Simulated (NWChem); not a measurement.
Species: C2H7FSi; SMILES CC[SiH2]F

```xyz
11

Si     0.5326    -0.7517     0.1643
F     -0.8994    -1.4637    -0.1606
C      0.4792     1.0184    -0.4309
C     -0.6155     1.8689     0.2101
H      0.7343    -0.8246     1.6417
H      1.5942    -1.5287    -0.5394
H      1.4781     1.4534    -0.2428
H      0.3668     0.9984    -1.5293
H     -1.6134     1.4460     0.0170
H     -0.4928     1.9310     1.3032
H     -0.6112     2.8985    -0.1799
```
Atoms are numbered in this order, from 1.

Results from NWChem. Medium grid unless said otherwise, to which SCAN and Minnesota functionals are sensitive. Structure relaxed at the PBE0/def2-SVP level. Total energies of different functionals are on different scales.

```json
[
 {"level": "PBE/def2-TZVP", "energy (Ha)": "-469.5422", "highest occupied level (eV)": "-7.28", "orbital gap (eV)": "6.78", "dipole (D)": "1.78"},
 {"level": "B3LYP/def2-TZVP", "energy (Ha)": "-469.9413", "highest occupied level (eV)": "-8.43", "orbital gap (eV)": "8.58", "dipole (D)": "1.83"},
 {"level": "TPSSh/def2-TZVP", "energy (Ha)": "-469.9363", "highest occupied level (eV)": "[?]", "orbital gap (eV)": "[?]", "dipole (D)": "1.78"},
 {"level": "r2SCAN/def2-TZVP", "energy (Ha)": "-469.7898", "highest occupied level (eV)": "-7.57", "orbital gap (eV)": "7.55", "dipole (D)": "1.81"},
 {"level": "Hartree-Fock/def2-TZVP", "energy (Ha)": "-468.3388", "highest occupied level (eV)": "-11.88", "orbital gap (eV)": "15.30", "dipole (D)": "1.95"}
]
```

Q: Fill in the missing entries.

A: 
- TPSSh/def2-TZVP, highest occupied level (eV): -7.94
- TPSSh/def2-TZVP, orbital gap (eV): 8.02
